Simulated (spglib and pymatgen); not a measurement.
Simulated powder pattern, Co Kα, λ = 1.79026 Å (kinematic, ideal powder, no thermal factors, no anomalous dispersion; the 14 strongest lines at most, above 1 %, up to 2θ = 90°):

```csv
2θ (°),I/Imax (%)
14.29,11
34.47,23
37.49,11
38.44,26
42.32,100
42.98,80
43.83,47
45.52,9.7
56.38,18
63.07,16
67.15,27
72.67,11
87.10,18
88.90,14
```

Question: Pick the candidate that matches the pattern.
A. TmPt, Pnma (No. 62), a = 6.8475 Å, b = 4.4797 Å, c = 5.4663 Å, α = β = γ = 90.00°
B. TmAs, Fm-3m (No. 225), a = b = c = 5.7260 Å, α = β = γ = 90.00°
C. Tm5Pt3, P6₃/mcm (No. 193), a = b = 8.3078 Å, c = 6.0429 Å, α = β = 90.00°, γ = 120.00°
D. TmIr, Pm-3m (No. 221), a = b = c = 3.3566 Å, α = β = γ = 90.00°

Answer: C, Tm5Pt3, P6₃/mcm (No. 193), a = b = 8.3078 Å, c = 6.0429 Å, α = β = 90.00°, γ = 120.00°

Other candidates: TmPt, DFT-relaxed, Materials Project mp-1025409; TmAs, DFT-relaxed, Materials Project mp-1101; TmIr, DFT-relaxed, Materials Project mp-11483.

Coordinates from mp-1105869 of the Materials Project (computed, not measured). Worked out with spglib and pymatgen to 0.01 Å.
